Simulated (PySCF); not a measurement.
Gas-phase reaction: SF₆ + 3 SO₂ = 3 SOF₂ + SO₃

Energies from PySCF, thermal terms from the rigid-rotor harmonic-oscillator model, ideal gas at 1 bar. 'Table' is the NASA 1993 thermochemical table (part measured, part estimated). After a fit of one offset per element over all species, the range-separated, M06-2X, PBE0/def2-QZVP and CCSD(T)/def2-TZVPP enthalpies, where run, lie to one side of the table for SOF₂ (-46 kJ/mol): a fault of the table's entry, another state or a shared error of the levels is possible; this was not checked at source. † marks an energy on the PBE0/def2-TZVP geometry and frequencies; other levels use their own. CCSD(T) freezes the core. 6-31G* has spherical d functions here. All species are closed-shell singlets. B3LYP is the form with VWN-RPA correlation. For this reaction the table lies outside the span of B3LYP, CCSD(T), M06-2X, MP2, PBE0, r2SCAN, ωB97M-V, ωB97X-V in their largest bases here; which side is off was not settled. CCSD(T) isn't extrapolated to the basis-set limit; its ΔH°(298 K) is 16.1 kJ in def2-SVP and -43.3 kJ in def2-TZVPP. The harmonic model lacks anharmonicity and excited electronic states, which grow with temperature; levels with a mode under 35 cm⁻¹ are left out. The table's entry may be an old estimate for SOF₂ (not checked at source). Warning, large T1 diagnostic: SO₂ (CCSD(T)/def2-SVP†).

ΔH° and ΔS° at 298 K: table 83 kJ, 58 J/K; B3LYP/6-31G* -57 kJ, 59 J/K; B3LYP/def2-TZVP† -107 kJ, 58 J/K; CCSD(T)/def2-SVP† 16 kJ, 58 J/K.

### Question
With the heat capacities included, give log10 K at 500, 600, 1400, 1800, 2000 K for each.

### Answer
| T (K) | table | B3LYP/6-31G* | B3LYP/def2-TZVP† | CCSD(T)/def2-SVP† |
|---|---|---|---|---|
| 500 | -5.7 | 9.0 | 14.2 | 1.4 |
| 600 | -4.2 | 8.1 | 12.3 | 1.6 |
| 1400 | 0.0 | 5.3 | 7.1 | 2.5 |
| 1800 | 0.7 | 4.8 | 6.2 | 2.7 |
| 2000 | 0.9 | 4.7 | 5.9 | 2.7 |
Ten kJ in ΔG° is worth 1.04 decades in K at 500 K and 0.26 at 2000 K. Holding ΔH° and ΔS° at their 298 K values would give 0.9 (table), 4.6 (B3LYP/6-31G*), 5.8 (B3LYP/def2-TZVP†) at 2000 K.
